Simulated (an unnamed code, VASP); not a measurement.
# Al8Ga4P11O48 (V_P1) in two plane-wave programs, part 2 of 2

Wanted: the spread between two codes on one cell, functional and k mesh. The cell is taken from a series of runs on this material, whose earlier steps may have relaxed, scaled, displaced or heated it; both programs get it as it stands.

VASP 6.6.1 and the unnamed code.

So far: The starting structure; the unnamed code: single point, r2SCAN.

## Step 3: VASP: single point, r2SCAN

Level of this step: r2SCAN, spin-polarised from a ferromagnetic start; plane waves and PAW (Al, Ga_d, P, O) (VASP).

The same cell, functional, mesh and smearing now go to VASP, with its own data sets.

Lines of VASP's logs that name or quote its potential files are left out.

File INCAR:

```
SYSTEM = Al8Ga4P11O48
PREC = Accurate
ENCUT = 580
EDIFF = 1E-06
NELM = 200
ISMEAR = -1
SIGMA = 0.01
LREAL = Auto
ALGO = Normal
METAGGA = R2SCAN
LASPH = .TRUE.
NELECT = 423
NBANDS = 264
ISPIN = 2
MAGMOM = -0 0 -0 0 0 -0 -0 0 0 0 0 0 -0 -0 -0 -0 0 -0 -0 0 -0 -0 -0 0 0 0 -0 0 0.01 0 0 -0 0 0 -0 0 0.7 -0 0 0 -0 0 0 0.01 0 0 0 0 0 -0 0 0 0 -0 0 -0 -0 0 0 0 0 0 0.03 0 0 0 0 -0 0.01 0 0
LORBIT = 11
LWAVE = .FALSE.
LCHARG = .FALSE.
ISIF = 2
ISYM = 0
NUPDOWN = 1
GGA_COMPAT = .FALSE.
LMIXTAU = .TRUE.
NCORE = 2
```

File POSCAR:

```
Al8Ga4P11O48
1.0
    8.5754128112     -4.9779479945     -0.0427180058
    8.5754128112      4.9779479945     -0.0427180058
   -0.0838676572      0.0000000000     11.0343038487
Al Ga P O
8 4 11 48
Direct
    0.2674217367      0.5846472175      0.2472294054
    0.9919159187      0.2275594451      0.8288643265
    0.2921936309      0.9968860270      0.1635736036
    0.0025463995      0.7315004020      0.8289480478
    0.7771579148      0.4768503890      0.1768863896
    0.4920296541      0.2331897414      0.8355467422
    0.7742844392      0.9937362780      0.1704288949
    0.5031282179      0.7333378810      0.8362097849
    0.2460860569      0.2673269565      0.5045096180
    0.3521437136      0.7489529236      0.4839174092
    0.7096433381      0.3554778479      0.4162013418
    0.6937509706      0.7747763834      0.5002023897
    0.2195342182      0.2821154380      0.9948372242
    0.2634226704      0.0023793212      0.6686669390
    0.4909749051      0.2429418683      0.3252494654
    0.2308721757      0.7731819899      0.0034151456
    0.2931907932      0.5120620059      0.6605025576
    0.7383800070      0.2528930989      0.9998200681
    0.7482975892      0.0089834258      0.6676270623
    0.0270616543      0.2222421037      0.3281724753
    0.7566018172      0.7409027370      0.0037835946
    0.7638438977      0.5002949809      0.6645913407
    0.9657763040      0.7425828233      0.3595716547
    0.2451909687      0.4431285249      0.5530305305
    0.4013888737      0.3837006415      0.2439021404
    0.3385800073      0.2135100142      0.8881444491
    0.0647833876      0.3049275528      0.4326616804
    0.1357373307      0.0562599878      0.7649620726
    0.2894894256      0.1561088403      0.0955183368
    0.1881268100      0.4380636465      0.0346919749
    0.4315279786      0.3818145540      0.7291313008
    0.3863074177      0.1871676880      0.3826721935
    0.0699888326      0.2832354448      0.9463657999
    0.1698155424      0.0688026488      0.2916903068
    0.2874182490      0.1403729322      0.6342711308
    0.2147403451      0.9405784687      0.5597470555
    0.4804521972      0.8531727034      0.2001241506
    0.3629412502      0.7075444621      0.9090367427
    0.0154130795      0.7727719799      0.4790259804
    0.1573096184      0.5842823022      0.7502292079
    0.2745326656      0.6541600576      0.1025848056
    0.2045755406      0.9295270517      0.0540301430
    0.4154775274      0.8796551409      0.7290287505
    0.3099016752      0.6941074132      0.3434365648
    0.0796993510      0.8047153653      0.9392704171
    0.0911768377      0.5964975465      0.2897538267
    0.3418478015      0.6264144934      0.6152847102
    0.6955000484      0.4453142634      0.5644552611
    0.9686993771      0.3302333107      0.2175258585
    0.8468017720      0.1995475444      0.8901701288
    0.5737480054      0.2808671082      0.4274062476
    0.6235226376      0.0586298096      0.7712011637
    0.8126901138      0.1278875634      0.0983789644
    0.7163100865      0.4071950184      0.0493146926
    0.9166516165      0.3670673117      0.7150390741
    0.9028000365      0.1872384042      0.3770144675
    0.5805182597      0.2741618022      0.9598876012
    0.6034456089      0.1060947033      0.2472789870
    0.7792985905      0.1347168197      0.6316662302
    0.6810948745      0.9528664409      0.5624638346
    0.9226963069      0.8781296490      0.2661818501
    0.8827104123      0.6755192747      0.9056268142
    0.5109566514      0.7878535702      0.4765478092
    0.6442444636      0.5625653519      0.7687074340
    0.7976192312      0.6223891943      0.1041260397
    0.7424110485      0.8916970777      0.0547379028
    0.8928415322      0.8676840788      0.7239323791
    0.8201026136      0.7188010606      0.3659999268
    0.5985753768      0.7838366275      0.9457113967
    0.6660067511      0.4934825081      0.2988860582
    0.8013136369      0.6242225604      0.6210352937
```

File KPOINTS:

```
Points of the shifted mesh
1
Reciprocal
 0.2500000000  0.2500000000  0.2500000000 1
```

Potentials, in the order of the species: Al, Ga_d, P and O (PBE family, release 64).

Started as:

```bash
$ mpirun -np 8 vasp_std
```

Numbers of over 12 decimals in the logs are rounded to 6 here.

What it wrote:

```text
[banner, memory and clock lines left out]
running    8 mpi-ranks, on    1 nodes
[...]
|                                                                             |
|               ----> ADVICE to this user running VASP <----                  |
|                                                                             |
|     You enforced a specific xc type in the INCAR file but a different       |
|     [... a line on the potential file left out ...]
|     I HOPE YOU KNOW WHAT YOU ARE DOING!                                     |
|                                                                             |

 LDA part: xc-table for (None), standard interpolation
 POSCAR, INCAR and KPOINTS ok, starting setup
[...]
entering main loop
       N       E                     dE             d eps       ncg     rms          rms(c)
DAV:   1     0.570828650646E+04    0.57083E+04   -0.19767E+05  1056   0.192E+03
DAV:   2     0.141125224566E+03   -0.55672E+04   -0.52612E+04  1264   0.509E+02
DAV:   3    -0.783095095141E+03   -0.92422E+03   -0.90364E+03  1264   0.224E+02
DAV:   4    -0.851385850532E+03   -0.68291E+02   -0.67658E+02  1464   0.613E+01
DAV:   5    -0.853960847626E+03   -0.25750E+01   -0.25687E+01  1520   0.118E+01BRMIX: very serious problems
 the old and the new charge density differ
 old charge density:   419.00000 new  423.00000
    0.841E+01
DAV:   6    -0.713629627485E+03    0.14033E+03   -0.20390E+02  1640   0.459E+01    0.451E+01
DAV:   7    -0.661780500472E+03    0.51849E+02   -0.30607E+01  1432   0.150E+01    0.109E+01
DAV:   8    -0.707722389666E+03   -0.45942E+02   -0.17894E+01  1184   0.130E+01    0.710E+00
DAV:   9    -0.648349962567E+03    0.59372E+02   -0.11840E+01  1192   0.909E+00    0.336E+00
[...]
DAV:  26    -0.656577605059E+03    0.29011E-05   -0.49526E-06  1040   0.831E-03    0.184E-03
DAV:  27    -0.656577607889E+03   -0.28294E-05   -0.20849E-06   824   0.487E-03    0.121E-03
DAV:  28    -0.656577608094E+03   -0.20501E-06   -0.41225E-07   760   0.272E-03
   1 F= -.65657761E+03 E0= -.65657761E+03  d E =-.908428E-13  mag=     1.0000
```

From OUTCAR (step 3):

```text
  Total       10.1891679     23.0953625     14.1432748     -1.6134303      3.9432063      1.6391807
  in kB       17.3294756     39.2800005     24.0545192     -2.7440809      6.7065042      2.7878766
  external PRESSURE =      26.8879984 kB  Pullay stress =       0.0000000 kB

 POSITION                                       TOTAL-FORCE (eV/Angst)
 -----------------------------------------------------------------------------------
      7.28611      1.57913      2.69161         0.088691     -0.042936     -0.032530
     10.38799     -3.80493      9.09385        -0.063597     -0.030803     -0.067824
     11.04067      3.50792      1.74985        -0.096011      0.591834     -0.111517
      6.22523      3.62870      9.11551         0.006497     -0.032824     -0.063778
     10.73880     -1.49492      1.89825         0.063598     -0.003109     -0.105080
      6.14898     -1.28849      9.18870        -0.004771      0.002389     -0.009771
     15.14721      1.09242      1.80504         0.050849      0.023242     -0.008595
     10.53308      1.14597      9.17417        -0.003685     -0.004565     -0.070023
      4.36042      0.10574      5.54498         0.033635      0.011742      0.066458
      9.40177      1.97530      5.29266         0.066027     -0.011703     -0.002078
      9.09895     -1.76302      4.54699        -0.061169      0.047144      0.178193
     12.55128      0.40334      5.45665        -0.113910      0.137659     -0.015638
      4.21842      0.31153     10.95591         0.081024      0.126642      0.017372
      2.22328     -1.29946      7.36692        -0.044429     -0.008473      0.043150
[...]
-----------------------------------------------------------------------------------
    total drift:                                0.013044      0.031796     -0.013553

  FREE ENERGIE OF THE ION-ELECTRON SYSTEM (eV)
  ---------------------------------------------------
  free  energy   TOTEN  =      -656.5776080939 eV

  energy  without entropy=     -656.5776080939  energy(sigma->0) =     -656.57760809

 magnetization (x)
# of ion       s       p       d       tot
------------------------------------------
    1       -0.000  -0.000   0.000  -0.000
    2        0.000   0.000   0.000   0.000
    3       -0.004  -0.003   0.000  -0.007
    4       -0.000   0.000   0.000   0.000
    5        0.000  -0.000   0.000   0.000
    6       -0.000  -0.000   0.000  -0.000
    7       -0.000  -0.000   0.000  -0.000
    8       -0.000  -0.000   0.000  -0.000
    9       -0.000  -0.000   0.000  -0.000
   10       -0.000  -0.001   0.001  -0.000
   11        0.000  -0.000   0.000   0.000
   12       -0.000  -0.000   0.000  -0.000
   13       -0.000  -0.000   0.000  -0.000
[...]
--------------------------------------------------
tot          0.010   0.771   0.001   0.782

[... 3 further parts left out ...]
[key lines of the parts left out:]
E-fermi :   1.6428
```

The run ends at a pressure of 2.69 GPa, with forces up to 0.67 eV/Å.

## Step 4: Comparison

Known differences besides the potentials themselves: VASP starts from the moments at which the unnamed code ended; VASP keeps PBE cores, the unnamed code makes them for the functional; the cutoff is 500 eV in the unnamed code and 580 eV in VASP (PREC = Accurate, projectors in real space); site moments are counted in spheres of each program's own size. Total energies have different zeros and are not compared.

Both answers:

```csv
quantity,unnamed code,VASP,difference
"total moment, fixed by the input (μB)",1.00,1.00,0.00
moment on O37 (μB),0.70,0.72,-0.02
```

Forces on 9 of the 71 atoms, those with the largest forces and the largest differences (eV/Å; atoms numbered as in POSCAR):

```csv
atom,"unnamed code x, y, z","VASP x, y, z"
Al3,"-0.069, 0.529, -0.112","-0.096, 0.592, -0.112"
O24,"0.124, -0.067, 0.261","0.325, -0.013, 0.432"
O30,"-0.378, -0.328, -0.174","-0.475, -0.417, -0.219"
O32,"0.298, 0.050, -0.077","0.486, -0.035, -0.230"
O36,"0.293, -0.006, 0.325","0.411, 0.064, 0.476"
O39,"-0.267, 0.042, -0.461","-0.332, 0.049, -0.571"
O48,"0.287, -0.064, 0.169","0.471, -0.051, 0.393"
O51,"-0.191, 0.067, -0.361","-0.401, 0.111, -0.473"
O59,"-0.399, -0.139, 0.156","-0.519, -0.177, 0.195"
```

The forces differ by 86 meV/Å r.m.s., which is 37.1 % of the r.m.s. force of 0.231 eV/Å (both taken over all components). The cell carries a charge of -4 e against a uniform background, so its pressure also hangs on how the neutralising background is counted, and in a defect's cell a gap may be the spacing between its levels.

## Step 5: Summary of results

```yaml
r_m_s_force_difference_single_point_r2scan: 37 % of the r.m.s. force
```

The r.m.s. force difference is 37 % of the r.m.s. force (single point, r2SCAN), beyond the 3 % picked in this series as the mark of a large difference. What causes the difference of the single point, r2SCAN pair stays open here. How closely two codes agree says nothing of how well the functional describes the real material.

[Lines on the potential files, build, host, timing and source positions are cut from VASP's logs without a mark.]

[Logs are printed without paths, hosts, clocks, repeated set-up lines and the standing remarks that a program may print on its own settings, such as how far it seeks lower states.]

[Hosts, paths, dates, database ids (printed as entryN), source tags and the programs' standing remarks are cut or masked in the printed files.]

[VASP runs that did not converge can be left out without a line of their own.]
